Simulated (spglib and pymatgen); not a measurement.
Simulated powder pattern, Cu Kα1, λ = 1.54056 Å (kinematic, ideal powder, no thermal factors, no anomalous dispersion; the 14 strongest lines at most, above 1 %, up to 2θ = 90°):

```
2θ (°)  I/Imax (%)
------  ----------
27.18          7.0
30.09          4.6
34.12          9.3
43.13          4.1
44.16          100
46.22          4.2
48.86           19
49.20           18
56.07           11
71.86           10
77.52          7.7
77.78          7.1
88.09           12
88.62           10
```

**Question.** Pick the candidate that matches the pattern.
A) Si2Ni, Fm-3m (No. 225), a = b = c = 5.3863 Å, α = β = γ = 90.00°
B) Al3Ni2, P-3m1 (No. 164), a = b = 3.9942 Å, c = 4.8809 Å, α = β = 90.00°, γ = 120.00°
C) Al3Ni5, Cmmm (No. 65), a = 6.5557 Å, b = 7.4009 Å, c = 3.7253 Å, α = β = γ = 90.00°
D) Ni3Sn4, C2/m (No. 12), a = 12.2102 Å, b = 4.0546 Å, c = 5.1959 Å, α = γ = 90.00°, β = 105.03°

**Answer.** C, Al3Ni5, Cmmm (No. 65), a = 6.5557 Å, b = 7.4009 Å, c = 3.7253 Å, α = β = γ = 90.00°

Other candidates: Ni3Sn4, DFT-relaxed, Materials Project mp-20174; Al3Ni2, DFT-relaxed, Materials Project mp-1057; Si2Ni, DFT-relaxed, Materials Project mp-2291.

Coordinates from mp-16514 of the Materials Project (computed, not measured). (spglib and pymatgen; tolerance 0.01 Å.)
